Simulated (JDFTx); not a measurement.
An input for JDFTx (a modified build) (Ni(111), linear PCM (GLSSA13), water, 1 M NaCl; bohr, hartree) and the course of its log:

```
lattice \
  4.6436280312 2.3218140250 0.0000000000 \
  0.0000000000 4.0214998419 0.0000000000 \
  0.0000000000 0.0000000000 41.5739747418
coords-type Lattice
ion Ni 0.0000000000 0.0000000000 -0.1367985540 0
ion Ni 0.3333333333 0.3333333333 -0.0455995180 0
ion Ni 0.6666666667 0.6666666667 0.0455995180 0
ion Ni 0.0000000000 0.0000000000 0.1367985540 0
ion-species pseudo/ni_pbe_v1.4.upf
elec-cutoff 20 200
elec-ex-corr gga-PBE
coulomb-interaction Slab 001
coulomb-truncation-embed 0 0 0
kpoint-folding 12 12 1
elec-smearing Fermi 0.004
elec-n-bands 50
spintype z-spin
elec-initial-magnetization 2.8 no
initial-magnetic-moments Ni 0.7 0.7 0.7 0.7
electronic-scf nIterations 100 energyDiffThreshold 1e-08 mixFraction 0.3
fluid LinearPCM
pcm-variant GLSSA13
fluid-solvent H2O
fluid-cation Na+ 1
fluid-anion Cl- 1
fluid-minimize nIterations 400 knormThreshold 1e-11
wavefunction read vac.wfns
elec-initial-eigenvals vac.eigenvals
dump-name f0.$VAR
dump End State Ecomponents EigStats BandEigs Forces ElecDensity IonicPositions Fillings Kpoints Dtot FluidDebug BoundCharge FluidDensity
```

```
[one cycle in 5 is shown, and the last three; fluid-solver lines are left out]
	FillingsUpdate:  mu: -0.178034639  nElectrons: 72.000000  magneticMoment: [ Abs: 3.08632  Tot: +2.66149 ]
SCF: Cycle:  0   F: -684.909173732210775   dF: -3.261e-06   |Residual|: 3.561e-04   |deigs|: 3.004e-05
	FillingsUpdate:  mu: -0.178059668  nElectrons: 72.000000  magneticMoment: [ Abs: 3.08746  Tot: +2.66168 ]
SCF: Cycle:  5   F: -684.909173836329501   dF: +1.018e-07   |Residual|: 2.526e-04   |deigs|: 6.550e-05
	FillingsUpdate:  mu: -0.178093363  nElectrons: 72.000000  magneticMoment: [ Abs: 3.08715  Tot: +2.66194 ]
SCF: Cycle: 10   F: -684.909174001388124   dF: -9.336e-08   |Residual|: 5.982e-05   |deigs|: 3.392e-05
	FillingsUpdate:  mu: -0.178136848  nElectrons: 72.000000  magneticMoment: [ Abs: 3.08708  Tot: +2.66202 ]
SCF: Cycle: 15   F: -684.909173883251469   dF: +1.274e-07   |Residual|: 1.936e-04   |deigs|: 5.645e-05
	FillingsUpdate:  mu: -0.178111789  nElectrons: 72.000000  magneticMoment: [ Abs: 3.08706  Tot: +2.66202 ]
SCF: Cycle: 20   F: -684.909174009742401   dF: -2.823e-08   |Residual|: 1.763e-05   |deigs|: 4.516e-05
	FillingsUpdate:  mu: -0.178162013  nElectrons: 72.000000  magneticMoment: [ Abs: 3.08708  Tot: +2.66202 ]
SCF: Cycle: 25   F: -684.909173967815491   dF: +8.154e-09   |Residual|: 9.468e-05   |deigs|: 6.384e-05
	FillingsUpdate:  mu: -0.178112808  nElectrons: 72.000000  magneticMoment: [ Abs: 3.08708  Tot: +2.66200 ]
SCF: Cycle: 30   F: -684.909173992077740   dF: -6.571e-08   |Residual|: 8.304e-05   |deigs|: 1.944e-05
	FillingsUpdate:  mu: -0.178137789  nElectrons: 72.000000  magneticMoment: [ Abs: 3.08708  Tot: +2.66200 ]
SCF: Cycle: 35   F: -684.909174008326204   dF: -3.862e-08   |Residual|: 5.118e-05   |deigs|: 3.315e-05
	FillingsUpdate:  mu: -0.178112869  nElectrons: 72.000000  magneticMoment: [ Abs: 3.08708  Tot: +2.66200 ]
SCF: Cycle: 40   F: -684.909173996291543   dF: -2.021e-09   |Residual|: 6.861e-05   |deigs|: 2.905e-05
	FillingsUpdate:  mu: -0.178109364  nElectrons: 72.000000  magneticMoment: [ Abs: 3.08708  Tot: +2.66200 ]
SCF: Cycle: 45   F: -684.909173836636683   dF: +1.650e-07   |Residual|: 2.310e-04   |deigs|: 4.037e-05
	FillingsUpdate:  mu: -0.178129881  nElectrons: 72.000000  magneticMoment: [ Abs: 3.08708  Tot: +2.66200 ]
SCF: Cycle: 50   F: -684.909174011766822   dF: -1.930e-09   |Residual|: 1.155e-05   |deigs|: 4.504e-06
	FillingsUpdate:  mu: -0.178121347  nElectrons: 72.000000  magneticMoment: [ Abs: 3.08708  Tot: +2.66200 ]
SCF: Cycle: 55   F: -684.909174009549361   dF: -3.300e-08   |Residual|: 3.778e-05   |deigs|: 1.349e-05
	FillingsUpdate:  mu: -0.178128128  nElectrons: 72.000000  magneticMoment: [ Abs: 3.08708  Tot: +2.66200 ]
SCF: Cycle: 60   F: -684.909174003495195   dF: +5.665e-09   |Residual|: 5.761e-05   |deigs|: 3.948e-06
	FillingsUpdate:  mu: -0.178115000  nElectrons: 72.000000  magneticMoment: [ Abs: 3.08708  Tot: +2.66200 ]
SCF: Cycle: 65   F: -684.909173995990841   dF: -1.430e-08   |Residual|: 7.529e-05   |deigs|: 3.596e-05
	FillingsUpdate:  mu: -0.178133962  nElectrons: 72.000000  magneticMoment: [ Abs: 3.08708  Tot: +2.66200 ]
SCF: Cycle: 70   F: -684.909174008752871   dF: -5.985e-08   |Residual|: 4.848e-05   |deigs|: 3.240e-05
	FillingsUpdate:  mu: -0.178149862  nElectrons: 72.000000  magneticMoment: [ Abs: 3.08708  Tot: +2.66200 ]
SCF: Cycle: 75   F: -684.909173802301780   dF: +1.855e-07   |Residual|: 1.986e-04   |deigs|: 3.094e-05
	FillingsUpdate:  mu: -0.178135712  nElectrons: 72.000000  magneticMoment: [ Abs: 3.08708  Tot: +2.66200 ]
SCF: Cycle: 80   F: -684.909173996833715   dF: +1.337e-08   |Residual|: 4.808e-05   |deigs|: 2.030e-05
	FillingsUpdate:  mu: -0.178122344  nElectrons: 72.000000  magneticMoment: [ Abs: 3.08708  Tot: +2.66200 ]
SCF: Cycle: 85   F: -684.909173997886683   dF: +1.386e-08   |Residual|: 7.933e-05   |deigs|: 6.733e-06
	FillingsUpdate:  mu: -0.178162299  nElectrons: 72.000000  magneticMoment: [ Abs: 3.08708  Tot: +2.66200 ]
SCF: Cycle: 90   F: -684.909173945683392   dF: -8.240e-08   |Residual|: 1.029e-04   |deigs|: 3.454e-05
	FillingsUpdate:  mu: -0.178127848  nElectrons: 72.000000  magneticMoment: [ Abs: 3.08708  Tot: +2.66200 ]
SCF: Cycle: 95   F: -684.909173897905021   dF: +1.097e-07   |Residual|: 1.949e-04   |deigs|: 1.207e-05
	FillingsUpdate:  mu: -0.178137627  nElectrons: 72.000000  magneticMoment: [ Abs: 3.08708  Tot: +2.66200 ]
SCF: Cycle: 97   F: -684.909174009715002   dF: -4.841e-08   |Residual|: 3.482e-05   |deigs|: 2.060e-05
	FillingsUpdate:  mu: -0.178127704  nElectrons: 72.000000  magneticMoment: [ Abs: 3.08708  Tot: +2.66200 ]
SCF: Cycle: 98   F: -684.909173938754634   dF: +7.096e-08   |Residual|: 1.549e-04   |deigs|: 1.017e-05
	FillingsUpdate:  mu: -0.178158129  nElectrons: 72.000000  magneticMoment: [ Abs: 3.08708  Tot: +2.66200 ]
SCF: Cycle: 99   F: -684.909173968484083   dF: -2.973e-08   |Residual|: 7.861e-05   |deigs|: 2.917e-05
SCF: None of the convergence criteria satisfied after 100 iterations.
IonicMinimize: Iter:   0  F: -684.909173968484083  |grad|_K:  0.000e+00
IonicMinimize: Converged (|grad|_K<1.000000e-04).
```

This run gave no converged result. The loop ran out of cycles short of its threshold. It has stalled and not diverged: the last ten energies span 1e-07 Ha, so the total is near its end, but levels, forces and charges aren't shown converged.
